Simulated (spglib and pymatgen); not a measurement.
Space group Fd-3m, origin choice 1 (No. 227); a = b = c = 8.0603 Å, α = β = γ = 90.00°

```json
[
 {"atom": "Pb", "site": "8b", "symmetry": "-43m", "x": "0.5000", "y": "0.5000", "z": "0.5000"},
 {"atom": "Au", "site": "16c", "symmetry": ".-3m", "x": "0.1250", "y": "0.1250", "z": "0.1250"}
]
```

In the conventional cell, repeated periodically, the Au atom at (0.1250, 0.1250, 0.1250) of the first cell is removed; no atom relaxes.

Question: What space group results, and how do the sites split?

Answer: Trigonal, point group -3m (order 12, from 48), Pearson symbol hR23. (No energy is implied.) Sites in one of the equivalent settings:

Space group R-3m, hexagonal axes (No. 166); a = 11.399 Å, b = 11.399 Å, c = 13.961 Å, α = 90.00°, β = 90.00°, γ = 120.00°

```csv
atom,site,symmetry,x,y,z
Pb,18h,.m,0.5000,0.5000,0.3750
Au,18h,.m,0.0833,0.1667,0.1667
Au,18g,.2,0.2500,0.2500,0.5000
Au,9e,.2/m,0.0000,0.5000,0.0000
Pb,6c,3m,0.0000,0.0000,0.3750
```

Structure: Materials Project mp-19871, relaxed with DFT. Worked out with spglib and pymatgen to 0.01 Å.
